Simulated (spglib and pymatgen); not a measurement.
A powder of YbAl$_{2}$Cu is trigonal.

Simulated powder pattern, Cu Kα, λ = 1.54184 Å (kinematic, ideal powder, no thermal factors, no anomalous dispersion; the 18 strongest lines at most, above 1 %, up to 2θ = 90°):

```
2θ (°)  I/Imax (%)
------  ----------
19.09           24
20.74           37
30.84           38
32.82           81
33.74           27
38.25           18
39.15          100
42.20          7.7
53.56           11
57.37           14
58.60           15
59.19           11
62.86           24
64.19          7.7
64.26           11
68.82           16
74.06          8.5
87.33          8.4
```

**Question.** Assign Miller indices and find the cell.

**Answer.** Centring R, a = b = 5.4569 Å, c = 25.6972 Å, α = β = 90.00°, γ = 120.00°. Lines: 19.09° (1 0 -1 1), 20.74° (0006), 30.84° (1 0 -1 7), 32.82° (1 1 -2 0), 33.74° (0 1 -1 8), 38.25° (0 2 -2 1), 39.15° (1 1 -2 6), 42.20° (0 0 0 12), 53.56° (0 1 -1 14), 57.37° (2 1 -3 7), 58.60° (3 0 -3 0), 59.19° (1 2 -3 8), 62.86° (3 0 -3 6)+(0 3 -3 6), 64.19° (1 1 -2 15), 64.26° (2 0 -2 14), 68.82° (2 2 -4 0), 74.06° (1 2 -3 14), 87.33° (1 1 -2 21). The structure behind the pattern has space group R-3m, hexagonal axes (No. 166); the lines alone need not fix it.

Coordinates from mp-977428 of the Materials Project (computed, not measured). Analysis: spglib and pymatgen, 0.01 Å.
